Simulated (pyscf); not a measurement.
7 gas-phase steps of one pattern: four-centre exchange on the singlet surface, Cl–H + Ge–Se or Cl–H + O–Si or Cl–H + Se–Si or Cl–H + S–Si or F–H + S–Si or H–I + S–Si broken and Cl–Ge + H–Se or Cl–Si + H–O or Cl–Si + H–S or Cl–Si + H–Se or F–Si + H–S or H–S + I–Si formed. PySCF, gas phase, ωB97X-D3(BJ)/def2-SVP geometries. Electronic energies in kcal/mol, from the separated reactants; ΔE‡ and ΔE at ωB97M-D3(BJ)/def2-TZVP. Rows were drawn at random from the steps of this pattern with a verified saddle, stable references and no exit in the data more than 5 kcal/mol lower.

```csv
row,step,ΔE,ΔE‡
1,H₃Si–S–SiH₃ + HF -> F–SiH₃ + H₃Si–SH,-16.9,?
2,Cl–Si(Cl)(Cl)–SeH + HCl → H₂Se + Cl–Si(Cl)(Cl)–Cl,-8.8,34.0
3,HS–Si(Cl)(Cl)–Cl + HCl → H₂S + Cl–Si(Cl)(Cl)–Cl,-8.3,32.4
4,H₃Si–S–SiH₃ + HCl -> H₃Si–Cl + H₃Si–SH,-8.0,25.5
5,H₂N–SiH(NH₂)–SH + HI → H₂N–SiH(NH₂)–I + H₂S,-6.2,13.2
6,H₃Ge–SeH + HCl -> H₂Se + Cl–GeH₃,-4.6,31.0
7,HO–SiH₂–O–SiH₃ + HCl → H₃Si–O–SiH₂–Cl + H₂O,+1.0,17.4
```

Fit ΔE‡ = a + b·ΔE to the other rows and predict row 1.

Over the 6 complete rows the means are -5.8 (ΔE) and 25.6 (ΔE‡); least squares gives b = -1.27 and a = 18.2 kcal/mol, with residuals of 6.5 kcal/mol (root mean square; largest 12.9, row 5). For row 1: 18.2 + -1.27 × (-16.9) = 39.7 kcal/mol, an extrapolation. The computed barrier is 23.3 kcal/mol, 16.4 under the line. The scatter is large against the spread of the barriers, so the line says little here. Each barrier is that of the saddle found. Elements up to Kr have no core potential and no relativistic terms here. Elements past Kr carry the def2 core potentials, without spin-orbit coupling.
